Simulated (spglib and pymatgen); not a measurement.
Simulated powder pattern, Co Kα, λ = 1.79026 Å (kinematic, ideal powder, no thermal factors, no anomalous dispersion; the 14 strongest lines at most, above 1 %, up to 2θ = 90°):

```csv
2θ (°),I/Imax (%)
27.72,27
27.72,26
28.80,36
30.99,27
31.20,28
31.95,39
33.12,25
33.16,24
33.36,30
33.40,31
33.44,22
33.85,35
33.87,33
41.81,100
```

### Question
Which structure gives this pattern?
(A) BaBiO3, R32, hexagonal axes (No. 155), a = b = 6.2782 Å, c = 7.6743 Å, α = β = 90.00°, γ = 120.00°
(B) BaCd3Ga, I4mm (No. 107), a = b = 4.7983 Å, c = 11.6820 Å, α = β = γ = 90.00°
(C) Ba4(Sn3Bi)3, P6₃/mmc (No. 194), a = b = 7.4261 Å, c = 22.2925 Å, α = β = 90.00°, γ = 120.00°
(D) Ba11(Cd4Bi7)2, P-1 (No. 2), a = 5.0178 Å, b = 14.6138 Å, c = 17.2152 Å, α = 88.56°, β = 90.00°, γ = 80.19°

### Answer
D, Ba11(Cd4Bi7)2, P-1 (No. 2), a = 5.0178 Å, b = 14.6138 Å, c = 17.2152 Å, α = 88.56°, β = 90.00°, γ = 80.19°

Other candidates: Ba4(Sn3Bi)3, DFT-relaxed, Materials Project mp-1214568; BaBiO3, DFT-relaxed, Materials Project mp-1227955; BaCd3Ga, DFT-relaxed, Materials Project mp-1227962.

Coordinates from mp-607525 of the Materials Project (computed, not measured). By spglib and pymatgen, symprec 0.01 Å.
